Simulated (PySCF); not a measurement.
Gas-phase reaction: SiCl3 + 2 SiH4 = 3 SiH2Cl + H2

Energies from PySCF (xtb for GFN2), thermal terms from the rigid-rotor harmonic-oscillator model, ideal gas at 1 bar. † marks an energy on the PBE0/def2-TZVP geometry and frequencies; other levels use their own. MP2 and CCSD(T) freeze the core. 6-31G* has spherical d functions here. Open shells (unrestricted): SiCl3 (multiplicity 2), SiH2Cl (multiplicity 2); the rest are closed-shell singlets. GFN2 has no spin-polarisation term. B3LYP is the form with VWN-RPA correlation. SiH2Cl: computed as isolated molecules; such fragments, hydroxides, amides, oligomers or adducts are transient or little studied in the gas. MP2 isn't extrapolated to the basis-set limit. CCSD(T) isn't extrapolated to the basis-set limit.

| level | ΔH°(298 K), kJ |
|---|---|
| B3LYP/6-31G* | 325 |
| B3LYP/def2-TZVP† | … |
| CCSD(T)/def2-SVP† | … |
| GFN2-xTB | 366 |
| HF/def2-TZVP† | 271 |
| MP2/def2-SVP† | … |
| PBE0/def2-QZVP† | 324 |
| ωB97M-V/def2-TZVP† | … |

### Question
What belongs in the gaps?

### Answer

- B3LYP/def2-TZVP†, ΔH°(298 K), kJ: 326
- CCSD(T)/def2-SVP†, ΔH°(298 K), kJ: 344
- MP2/def2-SVP†, ΔH°(298 K), kJ: 344
- ωB97M-V/def2-TZVP†, ΔH°(298 K), kJ: 356
